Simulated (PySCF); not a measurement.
Gas-phase reaction: C₆H₆ + C₃H₆ (cyclic) → 3 C₃H₄ (allene)

Energies from PySCF, thermal terms from the rigid-rotor harmonic-oscillator model, ideal gas at 1 bar. Table values come from the NASA 1993 polynomials. † marks an energy on the PBE0/def2-TZVP geometry and frequencies. All species are closed-shell singlets.

HF/def2-TZVP† gives ΔH°(298 K) = 394.0 kJ.

Q: What does BLYP/def2-TZVP† give, and where does the table lie?

A: BLYP/def2-TZVP†: 327.5 kJ. Table: 436.6 kJ.
